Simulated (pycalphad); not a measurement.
Phase fractions of Mg-1.3Cu-8.9Al (at.%)

Source of the numbers: pycalphad with the COST 507 light-alloy database (1999); pressure 1 atm. The database dates from 1999; later assessments differ in places, in temperatures and in the compounds included. Phase fractions are per mole of atoms. Diffusion is slow at the low end, where real alloys seldom reach equilibrium.

| T (K) | liquid | hcp | LAVES_C36 | QPHASE | TAU | ALMG_GAMMA |
|---|---|---|---|---|---|---|
| 870 | 1.000 | - | - | - | - | - |
| 830 | 0.534 | 0.466 | - | - | - | - |
| 790 | 0.319 | 0.681 | - | - | - | - |
| 750 | 0.173 | 0.815 | 0.012 | - | - | - |
| 710 | - | 0.931 | - | 0.069 | - | - |
| 670 | - | 0.931 | - | 0.069 | - | - |
| 630 | - | 0.931 | - | 0.069 | - | - |
| 590 | - | 0.921 | - | 0.057 | 0.022 | - |
| 550 | - | 0.892 | - | 0.017 | 0.090 | - |
| 510 | - | 0.877 | - | - | 0.123 | - |
| 470 | - | 0.867 | - | - | 0.131 | 0.002 |
| 430 | - | 0.849 | - | - | 0.130 | 0.021 |
| 390 | - | 0.836 | - | - | 0.129 | 0.036 |
| 350 | - | 0.826 | - | - | 0.128 | 0.046 |

Database names, with the compositions (at.%) that they take in these runs: LAVES_C36: Al 36 Mg 33 Cu 30; QPHASE: Al 44 Mg 37 Cu 19; TAU: Al 48-50 Mg 40 Cu 10; ALMG_GAMMA: Mg 59 Al 41.
